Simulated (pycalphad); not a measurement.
Source of the numbers: pycalphad with the COST 507 light-alloy database (1999); pressure 1 atm. The database dates from 1999; later assessments differ in places, in temperatures and in the compounds included. Amounts are mole fractions of atoms. Diffusion is slow at the low end, where real alloys seldom reach equilibrium.

### Question
Give the equilibrium state of Cr-42.55Al (wt.%) at 1302 °C.

### Answer
AL8CR5_H, fraction 0.843, with 45.4 Al wt.%; bcc, fraction 0.157, with 29.0 Al wt.%.

### Question
Give the equilibrium state of Cr-42.55Al (wt.%) at 402 °C.

### Answer
AL8CR5_L, fraction 0.903, with 45.4 Al wt.%; ALCR2, fraction 0.097, with 20.6 Al wt.%.

Database names, with the compositions (at.%) that they take in these runs: AL8CR5_H: Al 62 Cr 38; AL8CR5_L: Al 62 Cr 38; ALCR2: Cr 67 Al 33.
